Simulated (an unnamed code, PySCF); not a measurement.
Input for the unnamed code:
Input for the unnamed code:
```yaml
crystal:
  periodic: [false, false, false]
  atoms:
    - {symbol: C, position_ang: [2.66870000, -0.13940000, 0.08260000]}
    - {symbol: C, position_ang: [1.20790000, 0.08130000, -0.25570000]}
    - {symbol: Se, position_ang: [0.03750000, -0.97100000, 0.94600000]}
    - {symbol: C, position_ang: [-1.59560000, 0.12600000, 0.77100000]}
    - {symbol: C, position_ang: [-2.31960000, -0.07170000, -0.54390000]}
    - {symbol: H, position_ang: [2.86020000, 0.11910000, 1.12300000]}
    - {symbol: H, position_ang: [2.94580000, -1.18250000, -0.06950000]}
    - {symbol: H, position_ang: [3.29890000, 0.48460000, -0.55320000]}
    - {symbol: H, position_ang: [0.92590000, 1.12810000, -0.11700000]}
    - {symbol: H, position_ang: [0.99250000, -0.21770000, -1.28420000]}
    - {symbol: H, position_ang: [-1.28090000, 1.16220000, 0.90480000]}
    - {symbol: H, position_ang: [-2.22370000, -0.16480000, 1.61550000]}
    - {symbol: H, position_ang: [-2.64990000, -1.10240000, -0.64860000]}
    - {symbol: H, position_ang: [-1.67410000, 0.17150000, -1.38530000]}
    - {symbol: H, position_ang: [-3.19360000, 0.57660000, -0.58540000]}
basis:
  gaussian:
    orbitals: STO-3G
hamiltonian:
  xc: b3lyp
total_charge: -1
magnetization: {spin_polarized: true, initial_magnetization: 1}
accuracy: high
```

### Question
Convert this to an input for PySCF.

### Answer
Several could match; the one computed here: 
```python
from pyscf import gto, scf, dft

mol = gto.Mole()
mol.atom = '''
    C     2.668700   -0.139400    0.082600
    C     1.207900    0.081300   -0.255700
    Se    0.037500   -0.971000    0.946000
    C    -1.595600    0.126000    0.771000
    C    -2.319600   -0.071700   -0.543900
    H     2.860200    0.119100    1.123000
    H     2.945800   -1.182500   -0.069500
    H     3.298900    0.484600   -0.553200
    H     0.925900    1.128100   -0.117000
    H     0.992500   -0.217700   -1.284200
    H    -1.280900    1.162200    0.904800
    H    -2.223700   -0.164800    1.615500
    H    -2.649900   -1.102400   -0.648600
    H    -1.674100    0.171500   -1.385300
    H    -3.193600    0.576600   -0.585400
'''
mol.basis = 'sto-3g'
mol.charge = -1
mol.spin = 1
mol.verbose = 4
mol.build()

mf = dft.UKS(mol)
mf.xc = 'b3lyp'
mf.grids.atom_grid = (99, 590)
mf.grids.prune = None
mf.kernel()
```

Both were run: the unnamed code gave -2531.155248 Eh and PySCF -2531.155248 Eh, 0.000 mEh apart.
